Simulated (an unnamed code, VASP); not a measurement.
# Cross-check of SrNi2As2 between VASP and the unnamed code, part 2 of 3

One calculation is typed for both programs; each brings its own data sets and cutoff. How far apart do they land?

VASP 6.6.1 and the unnamed code.

So far. Step 2 (VASP: single point, LDA): At this level the cell is under a tension of 5.0 GPa, so at these settings it is away from equilibrium.

### Step 3. The unnamed code: single point, LDA

Level of this step: the unnamed code beside VASP: Kohn-Sham DFT, plane waves, LDA (unnamed code).

The unnamed code runs on its default PAW (the set named soft_2) files.

The same cell, functional (in two slightly different forms), mesh and smearing now go to the unnamed code, which takes its cutoff from its data sets.

input.yaml

```yaml
crystal:
  lattice:
    - [-4.073255465, 4.073255465, 10.9912001768]
    - [0.0, 0.0, 10.9912001768]
    - [0.0, 4.073255465, 0.0]
  atoms:
    - { symbol: Sr, position: [0.0, 0.0, 0.0] }
    - { symbol: Sr, position: [0.5, 0.0, 0.0] }
    - { symbol: Ni, position: [0.0, 0.25, 0.5], spin: 1.0 }
    - { symbol: Ni, position: [0.5, 0.25, 0.5], spin: -1.0 }
    - { symbol: Ni, position: [0.5, 0.75, 0.5], spin: 1.0 }
    - { symbol: Ni, position: [0.0, 0.75, 0.5], spin: -1.0 }
    - { symbol: As, position: [0.0, 0.64527323, 0.0] }
    - { symbol: As, position: [0.5, 0.64527323, 0.0] }
    - { symbol: As, position: [0.0, 0.35472677, 0.0] }
    - { symbol: As, position: [0.5, 0.35472677, 0.0] }
hamiltonian:
  xc: lda
  pseudopotentials: { kind: paw }
magnetization:
  spin_polarized: true
kpoints:
  mp_grid: { grid: [8, 8, 8] }
scf:
  occupations: { method: fermi_dirac, width: 0.05 }
  n_extra_bands: 10
output:
  forces: true
  stress: true
  eigenvalues: true
```

On the command line:

```
> dft run input.yaml --threads 4 --pin off --max-ram 9216MiB --backend cpu --events-out ev --progress --plain --runs-dir out
```

Numbers of over 12 decimals in the logs are rounded to 6 here.

What it wrote:

```text
scf.n_extra_bands = 10 over 76 filled bands (N_el = 152.0): the run solves 86 bands
Engine: dft, aarch64-unknown-linux-gnu
Pseudopotentials: kind: paw
Pseudopotential: Sr, paw, valence charge 10, recommended cutoff 420 eV (normal), Sr.paw
Pseudopotential: Ni, paw, valence charge 18, recommended cutoff 420 eV (normal), Ni.paw
Pseudopotential: As, paw, valence charge 15, recommended cutoff 420 eV (normal), As.paw
Functional definition: SPW92
  exchange = slater_x
  correlation = pw_c
Crystal: 10 atoms, lattice volume = 182.360 Å³
Basis set: ecut = 420 eV, 3589 PW (Γ)
Bands: 86, of which v1, the nominal top of the filled ones, is band 76 counted from 1 (75 counted from 0)
Symmetry: 16 space group operations
Space group: P4/nmm (ITA 129), of the structure as read, at distance tolerance 5.7e-5 Å
Magnetic group: BNS 129.422 (UNI 1082), of the structure as read, at distance tolerance 5.7e-5 Å
k-points: 75 of 512
Non-local potential: Sr, projectors of the file, l = 0: 3, l = 1: 2, l = 2: 2
Non-local potential: Ni, projectors of the file, l = 0: 3, l = 1: 2, l = 2: 3, l = 3: 1
Non-local potential: As, projectors of the file, l = 0: 2, l = 1: 2, l = 2: 3, l = 3: 1
PAW form: soft (Blöchl's): semilocal exchange-correlation on the pseudo side does not see the compensation charge
PAW frozen core: Sr, regenerated for the run's functional, and the local potential with it (the file was generated under x = pbe(κ = 0.804, μ = 0.219515), c = pbe(β = 0.066725))
PAW frozen core: Ni, regenerated for the run's functional, and the local potential with it (the file was generated under x = pbe(κ = 0.804, μ = 0.219515), c = pbe(β = 0.066725))
PAW frozen core: As, regenerated for the run's functional, and the local potential with it (the file was generated under x = pbe(κ = 0.804, μ = 0.219515), c = pbe(β = 0.066725))
PAW one-centre angular grid: Sr, 110 points (default); XC on 64 Gauss nodes
PAW one-centre angular grid: Ni, 590 points (default); XC on 64 Gauss nodes
PAW one-centre angular grid: As, 590 points (default); XC on 64 Gauss nodes
Initial density: superposition of atomic densities (chi_scale 0.1, normalization cell, long waves kept (reshape's long-wave potential 0.01 eV rms))
Starting moments: Σ|m| = 4 μB on 4 of 10 sites
Starting magnetic order: antiferromagnet; a translation exchanges its spin sublattices: spin-degenerate at every k-point
Initial wavefunctions: pseudopotential atomic-orbital guess
Functional: x = slater, c = lda
SCF iter   1: F=—  HF=-49083.688223 eV  |F-HF|=—  |Δ(HF+E_count)|=         —  Δρ=5.76e-2 (↑5.76e-2 ↓5.76e-2)  dr2=2.09e1  dr2_m=4.66e-1  M=0.000 μB ∫|m|=3.100 μB  β_m=0.30  ethr=3.10e-3  ⟨swp⟩=6.9  Hψ=25627  notcnv=0  defer=22
Mixer restart at iter 1: flushing history
preconditioner: auto → Kerker (q_TF=auto, 2.647 Å⁻¹)  [metal: Δε(μ)=0.015 eV  Ē_g=8.118 eV  σ=0.050 eV  W_gap=0.07  n_scr=56 (ndim 8)  ℏωp=24.0 eV  f_vac=0.000  D(μ)=9.05/eV (n_scr^D=74)]
spin=Collinear: Kerker preconditioning applied to the charge; magnetization (m = ρ↑ − ρ↓) channel mixes plain (no charge-response kernel on spin).
SCF iter   2: F=—  HF=-49077.161431 eV  |F-HF|=—  |Δ(HF+E_count)|=    6.53e0  Δρ=5.32e-2 (↑5.32e-2 ↓5.32e-2)  dr2=2.57e0  dr2_m=3.97e0  M=0.000 μB ∫|m|=0.930 μB  β_m=0.29  ethr=3.10e-3  ⟨swp⟩=3.0  Hψ=14098  notcnv=0  defer=139
SCF iter   3: F=—  HF=-49079.265943 eV  |F-HF|=—  |Δ(HF+E_count)|=    2.10e0  Δρ=4.37e-2 (↑4.37e-2 ↓4.37e-2)  dr2=1.29e0  dr2_m=2.91e0  M=0.000 μB ∫|m|=0.732 μB  β_m=0.09  ethr=1.69e-3  ⟨swp⟩=2.0  Hψ=9954  notcnv=0  defer=162
SCF iter   4: F=—  HF=-49080.577040 eV  |F-HF|=—  |Δ(HF+E_count)|=    1.31e0  Δρ=3.70e-2 (↑3.70e-2 ↓3.70e-2)  dr2=8.79e-1  dr2_m=2.15e0  M=0.000 μB ∫|m|=0.599 μB  β_m=0.13  ethr=8.46e-4  ⟨swp⟩=2.0  Hψ=8401  notcnv=0  defer=162
SCF iter   5: F=—  HF=-49082.702084 eV  |F-HF|=—  |Δ(HF+E_count)|=    2.13e0  Δρ=2.33e-2 (↑2.33e-2 ↓2.33e-2)  dr2=5.93e-1  dr2_m=7.93e-1  M=0.000 μB ∫|m|=0.332 μB  β_m=0.50  ethr=5.78e-4  ⟨swp⟩=2.9  Hψ=10612  notcnv=0  defer=160
SCF iter   6: F=—  HF=-49083.995252 eV  |F-HF|=—  |Δ(HF+E_count)|=    1.29e0  Δρ=1.31e-2 (↑1.31e-2 ↓1.31e-2)  dr2=4.35e-2  dr2_m=2.66e-1  M=0.000 μB ∫|m|=0.172 μB  β_m=0.64  ethr=3.90e-4  ⟨swp⟩=3.1  Hψ=10416  notcnv=0  defer=160
SCF iter   7: F=—  HF=-49083.980231 eV  |F-HF|=—  |Δ(HF+E_count)|=   1.50e-2  Δρ=6.01e-3 (↑6.01e-3 ↓6.01e-3)  dr2=3.58e-2  dr2_m=5.34e-2  M=0.000 μB ∫|m|=0.075 μB  β_m=0.82  ethr=2.86e-5  ⟨swp⟩=2.1  Hψ=11266  notcnv=0  defer=164
SCF iter   8: F=—  HF=-49083.978282 eV  |F-HF|=—  |Δ(HF+E_count)|=   1.95e-3  Δρ=9.34e-3 (↑9.34e-3 ↓9.34e-3)  dr2=6.42e-2  dr2_m=1.28e-1  M=0.000 μB ∫|m|=0.117 μB  β_m=0.70  ethr=2.35e-5  ⟨swp⟩=2.2  Hψ=12471  notcnv=0  defer=164
SCF iter   9: F=—  HF=-49083.976694 eV  |F-HF|=—  |Δ(HF+E_count)|=   1.59e-3  Δρ=6.19e-3 (↑6.19e-3 ↓6.19e-3)  dr2=1.27e-2  dr2_m=6.03e-2  M=0.000 μB ∫|m|=0.083 μB  β_m=0.85  ethr=2.35e-5  ⟨swp⟩=2.0  Hψ=8644  notcnv=0  defer=164
SCF iter  10: F=—  HF=-49083.974500 eV  |F-HF|=—  |Δ(HF+E_count)|=   2.19e-3  Δρ=1.52e-3 (↑1.52e-3 ↓1.52e-3)  dr2=9.57e-4  dr2_m=3.67e-3  M=0.000 μB ∫|m|=0.021 μB  β_m=0.70  ethr=8.36e-6  ⟨swp⟩=2.1  Hψ=9303  notcnv=0  defer=164
SCF iter  11: F=—  HF=-49083.974214 eV  |F-HF|=—  |Δ(HF+E_count)|=   2.86e-4  Δρ=2.76e-4 (↑2.76e-4 ↓2.76e-4)  dr2=1.51e-4  dr2_m=9.62e-5  M=0.000 μB ∫|m|=0.004 μB  β_m=0.73  ethr=6.30e-7  ⟨swp⟩=2.0  Hψ=11780  notcnv=0  defer=161
SCF iter  12: F=—  HF=-49083.974190 eV  |F-HF|=—  |Δ(HF+E_count)|=   2.36e-5  Δρ=7.26e-5 (↑7.26e-5 ↓7.26e-5)  dr2=3.27e-5  dr2_m=8.68e-7  M=0.000 μB ∫|m|=0.000 μB  β_m=0.86  ethr=9.93e-8  ⟨swp⟩=2.0  Hψ=6996  notcnv=0  defer=161
SCF iter  13: F=—  HF=-49083.974187 eV  |F-HF|=—  |Δ(HF+E_count)|=   2.49e-6  Δρ=6.24e-6 (↑6.24e-6 ↓6.24e-6)  dr2=5.00e-7  dr2_m=2.67e-9  M=0.000 μB ∫|m|=0.000 μB  β_m=0.92  ethr=2.15e-8  ⟨swp⟩=2.0  Hψ=8376  notcnv=0  defer=161
SCF iter  14: F=—  HF=-49083.974188 eV  |F-HF|=—  |Δ(HF+E_count)|=   6.90e-7  Δρ=1.80e-5 (↑1.80e-5 ↓1.80e-5)  dr2=2.14e-6  dr2_m=3.12e-10  M=0.000 μB ∫|m|=0.000 μB  β_m=0.92  ethr=3.29e-10  ⟨swp⟩=2.0  Hψ=11938  notcnv=0  defer=161
SCF iter  15: F=—  HF=-49083.974188 eV  |F-HF|=—  |Δ(HF+E_count)|=   1.03e-8  Δρ=1.55e-6 (↑1.55e-6 ↓1.55e-6)  dr2=4.56e-8  dr2_m=1.48e-11  M=0.000 μB ∫|m|=0.000 μB  β_m=0.96  ethr=3.29e-10  ⟨swp⟩=2.2  Hψ=11766  notcnv=0  defer=161
SCF iter  16: F=—  HF=-49083.974188 eV  |F-HF|=—  |Δ(HF+E_count)|=  9.68e-10  Δρ=4.05e-6 (↑4.05e-6 ↓4.05e-6)  dr2=1.12e-7  dr2_m=1.28e-12  M=0.000 μB ∫|m|=0.000 μB  β_m=0.98  ethr=3.00e-11  ⟨swp⟩=2.0  Hψ=9180  notcnv=0  defer=161
SCF iter  17: F=-49083.974188 eV  HF=-49083.974188 eV  |F-HF|=1.62e-8  |Δ(HF+E_count)|=   1.00e-8  Δρ=1.65e-6 (↑1.65e-6 ↓1.65e-6)  dr2=1.62e-8  dr2_m=1.03e-12  M=0.000 μB ∫|m|=0.000 μB  ethr=3.00e-11  ⟨swp⟩=8.9  Hψ=24479  notcnv=0
SCF 1 converged in 17 iterations: F = -49083.974188 eV  dr2 = 1.62e-8
  greatest PAW one-centre occupation: 1.002 electrons in one spin orbital (limit 2), on the Ni atom at site 5 (counted from 0), in its partial waves of l = 1
WARN: the starting moments were not kept: the SCF closed with an absolute magnetisation of 3.4e-7 μB, where they sum to 4 μB in size (4 sites). That is at most 0.1 of that sum. Measured as dr2_m measures the in/out step, that magnetisation stands 1.4e-14 eV from none, at or under the dr2_threshold of 1.0e-7 eV: it is no larger than a step whose dr2_m would equal this threshold. The system may hold no moment; this SCF [...]
SCF converged after 17 iterations
Magnetization: 0.0000 μB (76.0000 up, 76.0000 down)
Absolute magnetization: 0.0000 μB (∫|ρ↑−ρ↓|, with the PAW one-centre terms)
Spin contamination: 0.0000 ħ² per cell (⟨S²⟩ above its minimum at these occupations)
Per-site moments (μB) at R_I (Å): [(9.723494266379366e-17, 1.358450), (-9.723494502661878e-17, 1.358450), (9.216665357728033e-9, 0.965005), (-9.216665357728035e-9, 0.965005), (9.216665335889999e-9, 0.965005), (-9.21666533589e-9, 0.965005), (-3.6669269717597587e-9, 0.965005), (3.6669269717597563e-9, 0.965005), (3.6669268752400483e-9, 0.965005), (-3.6669268752400488e-9, 0.965005)]
Free energy (F): -49083.974188 eV
Harris-Foulkes:  -49083.974188 eV  (|F-HF|=1.62e-8)
Internal energy: -49083.926741 eV  (E = F + TS)
E sigma→0 (E₀):  -49083.950464 eV
Entropy (-TS):   -0.047448 eV (-4.745 meV/atom)
Fermi energy:    12.422854 eV
--- Per-component energies (eV) ---
  E_band       = -2462.014175
  E_kinetic    = 2052.373886
  E_local      = -28676.856888  (includes V_loc(G=0)·N_el)
  E_nonlocal   = 325.878601
  E_hartree    = 13119.488595
  E_xc         = -1000.466042
  E_vxc        = -1084.203721  (∫ρ·V_xc dr)
  E_paw        = -18481.670399  (= ΣΔE_a)
  E_vpaw       = -1318.207128  (= ΣTr[D̂ρ^β])
  E_aug_tail   = 0.001558  (compensation charges beyond the density's cutoff)
  E_ewald      = -16433.301723
  E_core_change = 10.625673  (= ΣΔE_core)
  E_smearing   = -0.047448  (= −TS)
  E_closure    = -0.000000  (closes the sum)
  Σ components = -49083.974188   (vs F -49083.974188, Δ=0.00e0)
--- Forces (eV/Å), atoms counted from 1 ---
  atom   1  Sr     0.00000000    -0.00000000    -0.00000000
  atom   2  Sr     0.00000000    -0.00000000     0.00000000
  atom   3  Ni     0.00000000    -0.00000000     0.00000000
  atom   4  Ni    -0.00000000     0.00000000     0.00000000
  atom   5  Ni    -0.00000000    -0.00000000     0.00000000
  atom   6  Ni     0.00000000     0.00000000     0.00000000
  atom   7  As    -0.00000000    -0.00000000     0.17736124
  atom   8  As    -0.00000000    -0.00000000     0.17736124
  atom   9  As     0.00000000     0.00000000    -0.17736124
  atom  10  As    -0.00000000     0.00000000    -0.17736124
  max |Σ_I F_I| component: 4.77e-18 eV/Å
--- Stress (GPa, compression-positive) ---
       -5.397151       0.000000       0.000000
        0.000000      -5.397151       0.000000
        0.000000       0.000000      -5.330476
  P = ⅓ Tr σ = -5.3749 GPa (-53.749 kbar)
--- Band table (eV; the first three rows and the last of 150) ---
  k-point 0 ↑: bands = [... 72 lower, 11.5177, 12.2415, 12.4375, 13.2065, 13.4265, 13.8495, 13.8495, 14.2923, ... 6 higher]
  k-point 1 ↑: bands = [... 72 lower, 11.7096, 12.1186, 12.5814, 12.6160, 12.9438, 13.5798, 14.2060, 14.2146, ... 6 higher]
  k-point 2 ↑: bands = [... 72 lower, 11.7498, 11.7968, 11.9922, 12.1793, 12.3394, 12.4544, 13.1761, 14.5388, ... 6 higher]
  k-point 74 ↓: bands = [... 72 lower, 11.0274, 11.0274, 11.7156, 11.7156, 11.7156, 11.7156, 11.7452, 11.7452, ... 6 higher]
```

It took 2.4 min on 4 threads of Arm Neoverse V1, shared host; peak memory 2.5 GiB.

The run ends at a pressure of -5.37 GPa, with forces up to 0.18 eV/Å.

### Step 4. Differences

Known differences besides the potentials themselves: the two LDA forms differ slightly; the data sets hold 152 valence electrons in the unnamed code (default PAW (the set named soft_2) files) and 80 in VASP; the cutoff is 420 eV in the unnamed code and 400 eV in VASP; the unnamed code makes its cores anew for this functional, VASP keeps those of its PBE data sets; VASP's log shows a relativistic correction to its local exchange, the unnamed code's none. Total energies have different zeros and are not compared.

Compared:

| quantity | unnamed code | VASP | difference |
| --- | --- | --- | --- |
| pressure (GPa) | -5.37 | -4.98 | -0.40 |

Forces (eV/Å; atoms numbered as in POSCAR):

| atom | unnamed code x, y, z | VASP x, y, z |
| --- | --- | --- |
| Sr1 | 0.000, 0.000, 0.000 | 0.000, 0.000, 0.000 |
| Sr2 | 0.000, 0.000, 0.000 | 0.000, 0.000, 0.000 |
| Ni3 | 0.000, 0.000, 0.000 | 0.000, 0.000, 0.000 |
| Ni4 | 0.000, 0.000, 0.000 | 0.000, 0.000, 0.000 |
| Ni5 | 0.000, 0.000, 0.000 | 0.000, 0.000, 0.000 |
| Ni6 | 0.000, 0.000, 0.000 | 0.000, 0.000, 0.000 |
| As7 | 0.000, 0.000, 0.177 | 0.000, 0.000, 0.112 |
| As8 | 0.000, 0.000, 0.177 | 0.000, 0.000, 0.112 |
| As9 | 0.000, 0.000, -0.177 | 0.000, 0.000, -0.112 |
| As10 | 0.000, 0.000, -0.177 | 0.000, 0.000, -0.112 |

The forces differ by 24 meV/Å r.m.s., which is 58.8 % of the r.m.s. force of 0.04 eV/Å (both taken over all components).

### Step 5. Further runs

Further runs change the set-up of one program: the unnamed code's method, potentials or start, or VASP's data sets, cutoff or form of LDA. The table gives the unnamed code less VASP for each quantity, since a change that brings one quantity closer may part another.

| run | r.m.s. force difference (meV/Å) | pressure (GPa) |
| --- | --- | --- |
| as above | 24 | -0.40 |
| cores kept as stored | 22 | -0.33 |
| norm-conserving potentials (cutoff 1333 eV) | 19 | -0.41 |

Wall times of the further runs, in the table's order: the unnamed code 2.3 min and the unnamed code 4.3 min, on 4 threads of Arm Neoverse V1, shared host.

(Part 2 of 3 ends here.)

[Lines on the potential files, build, host, timing and source positions are cut from VASP's logs without a mark.]

[Logs are printed without paths, hosts, clocks, repeated set-up lines and the standing remarks that a program may print on its own settings, such as how far it seeks lower states.]

[Hosts, paths, dates, database ids (printed as entryN), source tags and the programs' standing remarks are cut or masked in the printed files.]
